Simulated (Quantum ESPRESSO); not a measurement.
Field gradients of Rb$_{2}$NaYF$_{6}$ from PBE PAW (JTH datasets; density from pw.x of a modified build of Quantum ESPRESSO, gradients reconstructed from it by a script). The input of pw.x:

```
&CONTROL
  calculation = 'scf'
  prefix = 'x'
  pseudo_dir = './pseudo'
  outdir = './out'
  tprnfor = .true.
/
&SYSTEM
  ibrav = 0
  nat = 10
  ntyp = 4
  ecutwfc = 60
  ecutrho = 240
  occupations = 'fixed'
  nbnd = 44
/
&ELECTRONS
  conv_thr = 1e-11
/
ATOMIC_SPECIES
Rb 85.468 Rb.GGA_PBE-JTH.UPF
Na 22.990 Na.GGA_PBE-JTH.UPF
Y 88.906 Y.GGA_PBE-JTH.UPF
F 18.998 F.GGA_PBE-JTH.UPF
CELL_PARAMETERS angstrom
    0.000000000000     4.513425000000     4.513425000000
    4.513425000000     0.000000000000     4.513425000000
    4.513425000000     4.513425000000     0.000000000000
ATOMIC_POSITIONS crystal
Rb     0.750000000000     0.750000000000     0.750000000000
Rb     0.250000000000     0.250000000000     0.250000000000
Na     0.500000000000     0.500000000000     0.500000000000
Y      0.000000000000     0.000000000000     0.000000000000
F      0.757500000000     0.242500000000     0.242500000000
F      0.242500000000     0.757500000000     0.757500000000
F      0.242500000000     0.757500000000     0.242500000000
F      0.757500000000     0.242500000000     0.757500000000
F      0.242500000000     0.242500000000     0.757500000000
F      0.757500000000     0.757500000000     0.242500000000
K_POINTS automatic
5 5 5 0 0 0
```
The geometry is a computed Materials Project entry, not a measured one. It is Rb2NaYF6 in Fm-3m; whether this form has been observed was not checked. Stability against distortions was not tested. Forces on the atoms reach 0.17 eV/Å at this level. The run has no spin polarisation.

Vzz is the sum of three terms, each taken along its main axis: the smooth valence density, the ions (nucleus and frozen core) with the augmentation charges of all other spheres, and the all-electron minus smooth density in the atom's own sphere. The split hangs on the datasets.  Cores are frozen. Against all-electron runs on small test molecules, this scheme's |Vzz| missed by −6 to +4 % (−29 % in KF) on F.

```csv
site,smooth valence density,ions and other spheres,own sphere,Vzz (a.u.)
"F (atoms 5, 6, 7, 8, 9, 10)",-0.330,0.357,___,___
```

Problem. What belongs in the gaps?

Solution. 
- F (atoms 5, 6, 7, 8, 9, 10), own sphere: 0.069
- F (atoms 5, 6, 7, 8, 9, 10), Vzz (a.u.): 0.096
